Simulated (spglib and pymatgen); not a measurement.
**Si₂P₃RhO₁₃: a form to analyse**

The cell below is in an arbitrary setting: basis, origin, orientation and order of atoms are not standard.

```cif
data_O26P6Rh2Si4
_chemical_formula_sum 'O26 P6 Rh2 Si4'
_space_group_name_H-M_alt 'P 1'
_space_group_IT_number 1
_cell_length_a 14.23880
_cell_length_b 8.22078
_cell_length_c 12.07324
_cell_angle_alpha 109.905
_cell_angle_beta 90.000
_cell_angle_gamma 150.000
loop_
_space_group_symop_operation_xyz
  'x, y, z'
loop_
_atom_site_label
_atom_site_type_symbol
_atom_site_fract_x
_atom_site_fract_y
_atom_site_fract_z
_atom_site_occupancy
O1 O 0.69643 0.14705 0.76418 1
O2 O 0.66243 0.41695 0.81878 1
O3 O 0.31353 0.61905 0.56998 1
O4 O 0.70603 0.31545 0.62458 1
O5 O 0.01623 0.78655 0.26298 1
O6 O 0.51473 0.59465 0.76418 1
O7 O 0.39883 0.51215 0.12578 1
O8 O 0.42903 0.23475 0.06848 1
O9 O 0.94416 0.45595 0.00948 1
O10 O 0.38413 0.33085 0.26298 1
O11 O 0.92903 0.19245 0.56998 1
O12 O 0.20733 0.49705 0.12578 1
O13 O 0.88543 0.15435 0.76418 1
O14 O 0.19263 0.77145 0.26298 1
O15 O 0.64729 0.19555 0.37928 1
O16 O 0.27143 0.91935 0.56998 1
O17 O 0.82323 0.73835 0.32028 1
O18 O 0.27793 0.69005 0.81878 1
O19 O 0.89503 0.87515 0.62458 1
O20 O 0.16243 0.46075 0.32028 1
O21 O 0.57523 0.05645 0.12578 1
O22 O 0.32003 0.11665 0.81878 1
O23 O 0.81223 0.95715 0.06848 1
O24 O 0.77923 0.03355 0.32028 1
O25 O 0.07673 0.86785 0.62458 1
O26 O 0.76823 0.52995 0.06848 1
P1 P 0.58143 0.11145 0.69438 1
P2 P 0.01003 0.25435 0.69438 1
P3 P 0.29573 0.11145 0.69438 1
P4 P 0.07913 0.39255 0.19438 1
P5 P 0.51233 0.54235 0.19438 1
P6 P 0.79573 0.54235 0.19438 1
Rh1 Rh 0.54383 0.32195 0.94248 1
Rh2 Rh 0.04763 0.32955 0.44628 1
Si1 Si 0.46519 0.83135 0.19718 1
Si2 Si 0.83009 0.56115 0.56208 1
Si3 Si 0.76136 0.09035 0.82668 1
Si4 Si 0.12626 0.82015 0.19158 1
```

Problem. Find the space group, the conventional cell and the occupied Wyckoff positions.

Solution. Trigonal, point group 32, Pearson symbol hP38; the primitive cell holds 38 atoms. Sites, in one of the equivalent choices of origin:

Space group P321 (No. 150); a = b = 8.2208 Å, c = 8.8421 Å, α = β = 90.00°, γ = 120.00°

| atom | site | symmetry | x | y | z |
|---|---|---|---|---|---|
| Si | 2d | 3.. | 0.6667 | 0.3333 | 0.4972 |
| Si | 2d | 3.. | 0.6667 | 0.3333 | 0.1323 |
| P | 3f | .2. | 0.7166 | 0.7166 | 0.5000 |
| P | 3e | .2. | 0.2857 | 0.2857 | 0.0000 |
| Rh | 2c | 3.. | 0.0000 | 0.0000 | 0.2481 |
| O | 6g | 1 | 0.1519 | 0.4802 | 0.4314 |
| O | 6g | 1 | 0.4801 | 0.3309 | 0.0698 |
| O | 6g | 1 | 0.2408 | 0.0984 | 0.3741 |
| O | 6g | 1 | 0.1422 | 0.2423 | 0.1244 |
| O | 2d | 3.. | 0.6667 | 0.3333 | 0.3151 |

The structure is the DFT-relaxed one (GGA, GGA+U or r2SCAN) of Materials Project entry mp-1219334. Analysis: spglib and pymatgen, 0.01 Å.
